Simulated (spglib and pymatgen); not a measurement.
```cif
data_Cl24Eu20O16Si4
_chemical_formula_sum 'Eu20 Si4 Cl24 O16'
_space_group_name_H-M_alt 'C2/c'
_space_group_IT_number 15
_space_group_name_Hall '-C 2yc'
_cell_length_a 8.91941
_cell_length_b 13.93504
_cell_length_c 11.10087
_cell_angle_alpha 90.000
_cell_angle_beta 103.405
_cell_angle_gamma 90.000
loop_
_space_group_symop_operation_xyz
  'x, y, z'
  '-x, -y, -z'
  '-x, y, -z+1/2'
  'x, -y, z+1/2'
  'x+1/2, y+1/2, z'
  '-x+1/2, -y+1/2, -z'
  '-x+1/2, y+1/2, -z+1/2'
  'x+1/2, -y+1/2, z+1/2'
loop_
_atom_site_label
_atom_site_type_symbol
_atom_site_symmetry_multiplicity
_atom_site_Wyckoff_symbol
_atom_site_fract_x
_atom_site_fract_y
_atom_site_fract_z
_atom_site_occupancy
Eu1 Eu 8 f 0.15160 0.42110 0.13160 1
Eu2 Eu 4 e 0.00000 0.70020 0.25000 1
Eu3 Eu 8 f 0.05390 0.12930 0.48110 1
Si1 Si 4 e 0.00000 0.07780 0.75000 1
Cl1 Cl 8 f 0.13100 0.64950 0.04770 1
Cl2 Cl 4 e 0.00000 0.25430 0.25000 1
Cl3 Cl 8 f 0.32450 0.03040 0.13960 1
Cl4 Cl 4 c 0.25000 0.25000 0.00000 1
O1 O 8 f 0.08180 0.01880 0.87460 1
O2 O 8 f 0.12930 0.14850 0.71250 1
```

Problem. Compute the powder pattern for Cu Kα radiation (λ = 1.54184 Å).

Solution. Simulated powder pattern, Cu Kα, λ = 1.54184 Å (kinematic, ideal powder, no thermal factors, no anomalous dispersion; the 30 strongest lines at most, above 1 %, up to 2θ = 90°):

```json
[
 {"2θ (°)": "20.47", "d (Å)": "4.338", "I/Imax (%)": "31", "hkl": "(200)"},
 {"2θ (°)": "22.25", "d (Å)": "3.996", "I/Imax (%)": "95", "hkl": "(112)"},
 {"2θ (°)": "23.95", "d (Å)": "3.716", "I/Imax (%)": "100", "hkl": "(-2 2 1)"},
 {"2θ (°)": "24.07", "d (Å)": "3.697", "I/Imax (%)": "23", "hkl": "(131)"},
 {"2θ (°)": "24.17", "d (Å)": "3.683", "I/Imax (%)": "20", "hkl": "(220)"},
 {"2θ (°)": "25.31", "d (Å)": "3.519", "I/Imax (%)": "64", "hkl": "(-1 1 3)"},
 {"2θ (°)": "25.57", "d (Å)": "3.484", "I/Imax (%)": "23", "hkl": "(040)"},
 {"2θ (°)": "25.83", "d (Å)": "3.450", "I/Imax (%)": "21", "hkl": "(-1 3 2)"},
 {"2θ (°)": "26.48", "d (Å)": "3.366", "I/Imax (%)": "24", "hkl": "(-2 2 2)"},
 {"2θ (°)": "26.89", "d (Å)": "3.315", "I/Imax (%)": "46", "hkl": "(041)"},
 {"2θ (°)": "28.77", "d (Å)": "3.103", "I/Imax (%)": "36", "hkl": "(132)"},
 {"2θ (°)": "30.54", "d (Å)": "2.927", "I/Imax (%)": "36", "hkl": "(042)"},
 {"2θ (°)": "31.24", "d (Å)": "2.863", "I/Imax (%)": "57", "hkl": "(-1 3 3)"},
 {"2θ (°)": "31.59", "d (Å)": "2.832", "I/Imax (%)": "50", "hkl": "(310)"},
 {"2θ (°)": "34.52", "d (Å)": "2.598", "I/Imax (%)": "33", "hkl": "(311)"},
 {"2θ (°)": "34.75", "d (Å)": "2.582", "I/Imax (%)": "54", "hkl": "(-2 4 2)"},
 {"2θ (°)": "34.83", "d (Å)": "2.575", "I/Imax (%)": "19", "hkl": "(-2 0 4)"},
 {"2θ (°)": "35.22", "d (Å)": "2.548", "I/Imax (%)": "23", "hkl": "(241)"},
 {"2θ (°)": "35.40", "d (Å)": "2.535", "I/Imax (%)": "29", "hkl": "(151)"},
 {"2θ (°)": "35.61", "d (Å)": "2.521", "I/Imax (%)": "25", "hkl": "(-3 1 3)"},
 {"2θ (°)": "35.67", "d (Å)": "2.517", "I/Imax (%)": "41", "hkl": "(024)"},
 {"2θ (°)": "37.68", "d (Å)": "2.387", "I/Imax (%)": "22", "hkl": "(114)"},
 {"2θ (°)": "42.59", "d (Å)": "2.123", "I/Imax (%)": "19", "hkl": "(-4 2 1)"},
 {"2θ (°)": "43.39", "d (Å)": "2.085", "I/Imax (%)": "32", "hkl": "(204)+(332)"},
 {"2θ (°)": "43.89", "d (Å)": "2.063", "I/Imax (%)": "25", "hkl": "(025)"},
 {"2θ (°)": "45.18", "d (Å)": "2.007", "I/Imax (%)": "21", "hkl": "(350)"},
 {"2θ (°)": "45.43", "d (Å)": "1.996", "I/Imax (%)": "19", "hkl": "(-4 2 3)"},
 {"2θ (°)": "46.24", "d (Å)": "1.963", "I/Imax (%)": "22", "hkl": "(-1 5 4)"},
 {"2θ (°)": "46.82", "d (Å)": "1.940", "I/Imax (%)": "22", "hkl": "(170)"},
 {"2θ (°)": "68.31", "d (Å)": "1.373", "I/Imax (%)": "20", "hkl": "(-3 9 1)"}
]
```

The structure is the DFT-relaxed one (GGA, GGA+U or r2SCAN) of Materials Project entry mp-669318. Analysis: spglib and pymatgen, 0.01 Å.
